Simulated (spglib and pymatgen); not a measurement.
Film: BaH4O3, Pmc2₁ (No. 26), a = 3.9312 Å, b = 6.2814 Å, c = 6.8945 Å, α = β = γ = 90.00°.

Substrate: Cu, Fm-3m (No. 225), a = b = c = 3.5774 Å, α = β = γ = 90.00°; face (111).

How well do low-index faces of BaH4O3 match Cu (111)? Give a small common cell within about 3 % in length and 1 % in angle.

Several could match; the one computed here: lattice matching after Zur and McGill, cells up to 250 Å², about 3 % in length and 1 % in angle, strain as put on the film; geometry alone, chemistry at the interface ignored.

| film face | film meshes | substrate meshes | area (Å²) | side 1 (Å) | side 2 (Å) | angle (°) | strain 1 (%) | strain 2 (%) |
|---|---|---|---|---|---|---|---|---|
| (100) | 5 | 39 | 216.1 | 14.08 | 15.39 | 85.8 | -1.7 | +1.6 |
| (010) | 3 | 14 | 77.6 | 6.69 | 11.59 | 90.0 | -2.9 | -1.7 |
| (001) | 8 | 35 | 194.0 | 12.65 | 16.59 | 67.6 | +0.7 | -2.0 |
| (110) | 4 | 36 | 199.5 | 10.12 | 19.76 | 86.3 | -0.0 | -2.4 |

Cu: The structure is the DFT-relaxed one (GGA, GGA+U or r2SCAN) of Materials Project entry mp-30.

The structure is the DFT-relaxed one (GGA, GGA+U or r2SCAN) of Materials Project entry mp-23904. Worked out with spglib and pymatgen to 0.01 Å.
